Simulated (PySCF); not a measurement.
Gas-phase reaction: SiF₃OH + FO → SiO₂ + 3 F + HF

Method: PySCF energies (xtb for GFN2) plus ideal-gas RRHO corrections (1 bar). † marks an energy on the PBE0/def2-TZVP geometry and frequencies; other levels use their own. CCSD(T) freezes the core. Open shells (unrestricted): FO (multiplicity 2, electronic degeneracy 4), F (multiplicity 2, electronic degeneracy 6); the rest are closed-shell singlets. GFN2 has no spin-polarisation term. Spin-orbit splitting is ignored; it lowers the true energy and changes the entropy of FO, F. SiF₃OH: computed as isolated molecules; such fragments, hydroxides, amides, oligomers or adducts are transient or little studied in the gas. CCSD(T) isn't extrapolated to the basis-set limit; its ΔH°(298 K) is 1022.4 kJ in def2-SVP and 1091.5 kJ in def2-TZVPP. The harmonic model lacks anharmonicity and excited electronic states, which grow with temperature; levels with a mode under 35 cm⁻¹ are left out. Internal rotation in SiF₃OH is treated as a harmonic vibration of one conformer, which makes the entropy rough. Warning, large T1 diagnostic: SiO₂ (CCSD(T)/def2-SVP†).

```csv
level,"ΔE electronic, kJ","ΔH°(298 K), kJ","ΔS°(298 K), J/K","ΔG°(2500 K), kJ"
CCSD(T)/def2-SVP†,1036,1022,353,128
GFN2-xTB,679,669,341,-185
HF/def2-TZVP†,889,875,353,-19
M06-2X/def2-TZVP†,1163,1149,353,255
PBE/def2-SVP,1183,1169,350,287
PBE0/def2-TZVP,1133,1120,353,226
r2SCAN/def2-TZVP†,1157,1143,353,249
LDA/def2-TZVP†,1380,1366,353,472
ωB97M-V/def2-TZVP†,1149,1135,353,241
```
ΔH° is lowest at GFN2-xTB and highest at LDA/def2-TZVP†. No reference value is set beside these.
